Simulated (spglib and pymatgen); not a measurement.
# Ti₄O₅ in I4/m

```cif
data_O10Ti8
_chemical_formula_sum 'Ti8 O10'
_space_group_name_H-M_alt 'I4/m'
_space_group_IT_number 87
_space_group_name_Hall '-I 4'
_cell_length_a 6.61234
_cell_length_b 6.61234
_cell_length_c 4.15057
_cell_angle_alpha 90.000
_cell_angle_beta 90.000
_cell_angle_gamma 90.000
loop_
_atom_site_label
_atom_site_type_symbol
_atom_site_symmetry_multiplicity
_atom_site_Wyckoff_symbol
_atom_site_fract_x
_atom_site_fract_y
_atom_site_fract_z
_atom_site_occupancy
Ti1 Ti 8 h 0.39130 0.21655 0.00000 1
O1 O 8 h 0.09113 0.31075 0.00000 1
O2 O 2 b 0.00000 0.00000 0.50000 1
```

### Question
What layers does a cut along (001) meet, and what is the surface unit cell?

### Answer
Surface mesh 6.612 Å × 6.612 Å, angle 90.0°, area 43.72 Å². The stacking repeats (up to a lateral shift) every 2.075 Å. Layers (atoms within 0.1 Å grouped), per mesh:

| layer | height (Å) | atoms | gap to next (Å) |
|---|---|---|---|
| 1 | 0.00 | O5 Ti4 | 2.08 |

The structure is the DFT-relaxed one (GGA, GGA+U or r2SCAN) of Materials Project entry mp-10734. Worked out with spglib and pymatgen to 0.01 Å.
